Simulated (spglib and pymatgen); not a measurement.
Space group F-43m (No. 216); a = 13.926 Å, b = 13.926 Å, c = 13.926 Å, α = 90.00°, β = 90.00°, γ = 90.00°

```csv
atom,site,symmetry,x,y,z
Sm,24g,2.mm,0.0620,0.2500,0.2500
Sm,24f,2.mm,0.0000,0.0000,0.1879
Sm,16e,.3m,0.6563,0.6563,0.6563
Mg,16e,.3m,0.4216,0.4216,0.4216
Ru,16e,.3m,0.8622,0.8622,0.8622
```

Q: Do the factor-group analysis of the Γ-point phonons.

A: Point group -43m, 24 atoms in the primitive cell, 72 modes. Γ = 5A1 + 5E + 7T1 + 12T2. Acoustic: T2. IR active: 11T2. Raman active: 5A1 + 5E + 11T2. Silent: 7T1. (Labels as in phonopy's character tables, standard setting.)

Structure: Materials Project mp-1208945, relaxed with DFT. Worked out with spglib and pymatgen to 0.01 Å.
